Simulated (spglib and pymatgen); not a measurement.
## ErCdAu: one structure

This cell was written in a non-standard basis with a shifted origin.

```cif
data_Au3Cd3Er3
_chemical_formula_sum 'Au3 Cd3 Er3'
_space_group_name_H-M_alt 'P 1'
_space_group_IT_number 1
_cell_length_a 8.59182
_cell_length_b 7.63889
_cell_length_c 8.59183
_cell_angle_alpha 152.759
_cell_angle_beta 52.788
_cell_angle_gamma 116.394
loop_
_space_group_symop_operation_xyz
  'x, y, z'
loop_
_atom_site_label
_atom_site_type_symbol
_atom_site_fract_x
_atom_site_fract_y
_atom_site_fract_z
_atom_site_occupancy
Au1 Au 0.10883 0.30731 0.68958 1
Au2 Au 0.77550 0.47398 0.52291 1
Au3 Au 0.44217 0.64065 0.35625 1
Cd1 Cd 0.77550 0.71395 0.02291 1
Cd2 Cd 0.03553 0.97398 0.76288 1
Cd3 Cd 0.51547 0.23401 0.28294 1
Er1 Er 0.77550 0.87964 0.52291 1
Er2 Er 0.18116 0.06832 0.11725 1
Er3 Er 0.36984 0.47398 0.92857 1
```

Q: What is the symmetry of this crystal? Give space group, standard cell and sites.

A: Hexagonal, point group -6m2, Pearson symbol hP9; the primitive cell holds 9 atoms. Sites, in one of the equivalent choices of origin:

Space group P-62m (No. 189); a = b = 7.6389 Å, c = 3.9328 Å, α = β = 90.00°, γ = 120.00°

```
atom  site  symmetry       x       y       z
----  ----  --------  ------  ------  ------
Er      3f       m2m  0.0000  0.5943  0.0000
Cd      3g       m2m  0.7400  0.7400  0.5000
Au      2d      -6..  0.3333  0.6667  0.5000
Au      1a      -62m  0.0000  0.0000  0.0000
```

Structure: Materials Project mp-1206166, relaxed with DFT. Worked out with spglib and pymatgen to 0.01 Å.
